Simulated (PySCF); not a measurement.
Gas-phase reaction: 4 B(CH3)3 ⇌ 2 B2H6 + 3 C4H8 (trans-2-butene)

Computed with PySCF and rigid-rotor harmonic-oscillator thermochemistry at 1 bar. † marks an energy on the PBE0/def2-TZVP geometry and frequencies; other levels use their own. MP2 and CCSD(T) freeze the core. 6-31G* has spherical d functions here. All species are closed-shell singlets. B3LYP is the form with VWN-RPA correlation. Methyl groups turn as free rotors in B(CH3)3. MP2 isn't extrapolated to the basis-set limit; its ΔH°(298 K) is 514.7 kJ in def2-SVP and 516.6 kJ in def2-TZVPP. CCSD(T) isn't extrapolated to the basis-set limit. The harmonic model lacks anharmonicity and excited electronic states, which grow with temperature; levels with a mode under 35 cm⁻¹ are left out. Internal rotation in C4H8 (trans-2-butene) is treated as a harmonic vibration of one conformer, which makes the entropy rough.

```
level              ΔE electronic, kJ  ΔH°(298 K), kJ  ΔS°(298 K), J/K  ΔG°(1000 K), kJ
-----------------  -----------------  --------------  ---------------  ---------------
B3LYP/6-31G*                     475             476               71              400
BLYP/def2-TZVP†                  461             463               70              389
CCSD(T)/def2-SVP†                480             482               70              408
HF/def2-TZVP†                    549             552               70              477
MP2/def2-SVP†                    512             515               70              440
PBE/def2-TZVP†                   478             481               70              406
PBE0/def2-QZVP†                  516             519               70              444
PBE0/def2-TZVP                   513             515               70              440
r2SCAN/def2-TZVP†                526             528               70              453
LDA/def2-TZVP†                   498             500               70              425
```
ΔH° is lowest at BLYP/def2-TZVP† and highest at HF/def2-TZVP†. No reference value is set beside these.
